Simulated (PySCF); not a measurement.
Gas-phase reaction: (CH3)2SiH2 + 2 Si2O2 = 2 Si2C + SiH4 + 4 OH

Method: PySCF energies plus ideal-gas RRHO corrections (1 bar). S°(298 K) at PBE0/def2-TZVP differs from the NASA 1993 table for Si2C (+23 J/mol/K); whether the harmonic model or the table's entry is off was not settled. † marks an energy on the PBE0/def2-TZVP geometry and frequencies; other levels use their own. MP2 and CCSD(T) freeze the core. 6-31G* has spherical d functions here. Open shells (unrestricted): OH (multiplicity 2, electronic degeneracy 4); the rest are closed-shell singlets. Spin-orbit splitting is ignored; it lowers the true energy and changes the entropy of OH. B3LYP is the form with VWN-RPA correlation. Si2O2: computed as isolated molecules; such fragments, hydroxides, amides, oligomers or adducts are transient or little studied in the gas. MP2 isn't extrapolated to the basis-set limit; its ΔH°(298 K) is 2130.5 kJ in def2-SVP and 2281.9 kJ in def2-TZVPP. CCSD(T) isn't extrapolated to the basis-set limit; its ΔH°(298 K) is 2021.6 kJ in def2-SVP and 2168.9 kJ in def2-TZVPP. The harmonic model lacks anharmonicity and excited electronic states, which grow with temperature; levels with a mode under 35 cm⁻¹ are left out. Internal rotation in (CH3)2SiH2 is treated as a harmonic vibration of one conformer, which makes the entropy rough. Warning, point group unlike the PBE0 one: Si2C (B3LYP/6-31G*, HF/6-31G*).

| level | ΔE electronic, kJ | ΔH°(298 K), kJ | ΔS°(298 K), J/K | ΔG°(800 K), kJ |
|---|---|---|---|---|
| B3LYP/6-31G* | 2202 | 2142 | 613 | 1644 |
| CCSD(T)/def2-TZVPP† | 2227 | 2169 | 633 | 1658 |
| HF/6-31G* | 1846 | 1784 | 618 | 1280 |
| MP2/def2-SVP† | 2189 | 2130 | 633 | 1620 |
| PBE/def2-SVP | 2238 | 2181 | 636 | 1669 |
ΔH° is lowest at HF/6-31G* and highest at PBE/def2-SVP. No reference value is set beside these.
